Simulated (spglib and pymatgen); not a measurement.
Space group Pnma (No. 62); a = 8.1007 Å, b = 14.7817 Å, c = 5.8174 Å, α = β = γ = 90.00°

```
atom  site  symmetry       x       y       z
----  ----  --------  ------  ------  ------
Ca      8d         1  0.0473  0.6077  0.3872
Ca      4c       .m.  0.3013  0.2500  0.3805
Ga      4c       .m.  0.1440  0.2500  0.9272
Ga      8d         1  0.3224  0.0399  0.3718
Ir      8d         1  0.1096  0.0978  0.1052
```

Primitive lattice vectors (Å):
```
 8.1007   0.0000   0.0000
 0.0000  14.7817   0.0000
 0.0000   0.0000   5.8174
```

Q: Give the reciprocal lattice vectors (with 2π) and the volume of the Brillouin zone.

A: rows in 1/Å:
```
0.7756  0.0000  0.0000
0.0000  0.4251  0.0000
0.0000  0.0000  1.0801
```

Zone volume 0.3561 Å⁻³.

Q: How many irreducible k-points remain of a Γ-centred 6×3×8 mesh, with time reversal?

A: 40 of 144.

Coordinates from mp-31481 of the Materials Project (computed, not measured). (spglib and pymatgen; tolerance 0.01 Å.)
